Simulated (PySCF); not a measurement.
Gas-phase reaction: Si(NH2)4 + N2 = 3 N2H2 + SiH2

Method: PySCF energies plus ideal-gas RRHO corrections (1 bar). † marks an energy on the PBE0/def2-TZVP geometry and frequencies; other levels use their own. CCSD(T) freezes the core. 6-31G* has spherical d functions here. All species are closed-shell singlets. Si(NH2)4: computed as isolated molecules; such fragments, hydroxides, amides, oligomers or adducts are transient or little studied in the gas. CCSD(T) isn't extrapolated to the basis-set limit.

CCSD(T)/def2-SVP† gives ΔH°(298 K) = 1110 kJ.

Task: What do BLYP/def2-TZVP†, HF/6-31G*, PBE/def2-SVP give?

Result: BLYP/def2-TZVP†: 1104 kJ; HF/6-31G*: 1159 kJ; PBE/def2-SVP: 1096 kJ. For scale, ΔH°(298 K) is 1110 kJ at this level, 1226 kJ at ωB97M-V/def2-TZVP†, and runs from 929 to 1308 kJ over the 18 levels computed.
